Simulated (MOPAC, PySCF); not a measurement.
Stepwise substitution at one centre (Si Br-OH). All species are isolated molecules in the gas phase. One relaxed conformer stands for each flexible species; it need not be the lowest. Strings in code marks are SMILES.

Quantity: redistribution energy (mixed species minus the weighted end members), in kJ/mol. Semi-empirical values (MOPAC) are differences of heats of formation.

Level 1: PBE0-D4/def2-TZVP (PySCF)
Level 2: B3LYP/LANL2DZ // PBE0-D4/def2-TZVP (PySCF)
Level 3: PBE/6-31G* // PBE0-D4/def2-TZVP (PySCF)
Level 4: AM1 // PBE0-D4/def2-TZVP (MOPAC)

```tsv
species	level 1	level 2	level 3	level 4
2 of 4 Br replaced by OH: `O[Si](O)(Br)Br` (H–O–Si–Br torsion -66°, Br–Si–O–H torsion -46°)	0.77	14.28	-5.46	53.3
1 of 4 Br replaced by OH: `O[Si](Br)(Br)Br` (H–O–Si–Br torsion 180°)	(withheld)	(withheld)	-2.96	42.7
3 of 4 Br replaced by OH: `O[Si](O)(Br)O`	-2.65	9.71	-5.52	(withheld)
```

Problem. Complete the blanks.

Solution. 
- 1 of 4 Br replaced by OH: `O[Si](Br)(Br)Br` (H–O–Si–Br torsion 180°), level 1: 1.99
- 1 of 4 Br replaced by OH: `O[Si](Br)(Br)Br` (H–O–Si–Br torsion 180°), level 2: 11.61
- 3 of 4 Br replaced by OH: `O[Si](O)(Br)O`, level 4: 44.9
